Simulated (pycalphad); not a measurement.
Computed with pycalphad from the COST 507 light-alloy database (1999), at 1 atm. The data set is of 1999 and partly superseded. Amounts are mole fractions of atoms.

### Question
Compare equilibrium and Scheil-Gulliver solidification of Al-52.82Zn (wt.%).

### Answer
Both start at the liquidus, 560 °C. In full equilibrium the last liquid goes at 462 °C (range 98 K), and at 457 °C the alloy holds FCC_A1. With no diffusion in the solid (Scheil-Gulliver, steps of 2 K) the liquid lasts to an invariant point at 381 °C (range 179 K), where the last 0.14 of it freezes; the solid then holds FCC_A1 0.90, HCP_ZN 0.10.

```csv
"last step ahead of the change, T (°C)",liquid left there,liquid composition there (wt.%),solids forming below it
560,1.00,52.8 Zn,FCC_A1
381,0.14,94.8 Zn,FCC_A1 + HCP_ZN
```
Solids once formed stay as they are in this model, so peritectic reactions do not proceed; the changes are located to one step.

FCC_A1 is fcc; HCP_ZN is hcp (Zn).
